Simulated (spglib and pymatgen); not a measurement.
# Rb3BS3: one structure

Rb₃BS₃: monoclinic, a = 10.4191 Å, b = 6.4113 Å, c = 13.1236 Å, α = 90.00°, β = 104.62°, γ = 90.00°.

Task: Give the spacings of the planes (2 -1 -1) and (2 -1 2) and the angle between them.

Result: d(2 -1 -1) = 4.016 Å, d(2 -1 2) = 3.097 Å, angle between normals 46.6°; both lie in the zone [-1 -2 0].

Task: Give the spacings of the planes (123) and (313) and the angle between them.

Result: d(123) = 2.392 Å, d(313) = 2.213 Å, angle between normals 33.4°; both lie in the zone [3 6 -5].

Task: Give the spacings of the planes (133) and (2 3 -1) and the angle between them.

Result: d(133) = 1.837 Å, d(2 3 -1) = 1.974 Å, angle between normals 33.5°; both lie in the zone [-12 7 -3].

The structure is the DFT-relaxed one (GGA, GGA+U or r2SCAN) of Materials Project entry mp-29977. Worked out with spglib and pymatgen to 0.01 Å.
